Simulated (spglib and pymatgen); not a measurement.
# La4B2CI5 in C2/m

Space group C2/m (No. 12); a = 23.831 Å, b = 4.310 Å, c = 19.186 Å, α = 90.00°, β = 125.90°, γ = 90.00°

```csv
atom,site,symmetry,x,y,z
La,4i,m,0.4877,0.0000,0.1227
La,4i,m,0.1288,0.0000,0.1035
La,4i,m,0.1554,0.0000,0.6032
La,4i,m,0.4953,0.0000,0.4085
B,4i,m,0.0036,0.0000,0.9529
B,4g,2,0.0000,0.3153,0.0000
C,4i,m,0.0355,0.0000,0.5240
I,4i,m,0.0178,0.0000,0.7403
I,4i,m,0.1612,0.5000,0.2559
I,4i,m,0.3375,0.0000,0.5168
I,4i,m,0.3232,0.0000,0.2532
I,4i,m,0.1813,0.5000,0.0236
```

Q: How many optical modes are there at Γ, of which symmetry, and which show in IR and Raman spectra?

A: Point group 2/m, 24 atoms in the primitive cell, 72 modes. Γ = 23Ag + 13Bg + 12Au + 24Bu. Acoustic: Au + 2Bu. IR active: 11Au + 22Bu. Raman active: 23Ag + 13Bg. Silent: none. (Labels as in phonopy's character tables, standard setting.)

Coordinates from mp-672196 of the Materials Project (computed, not measured). Worked out with spglib and pymatgen to 0.01 Å.
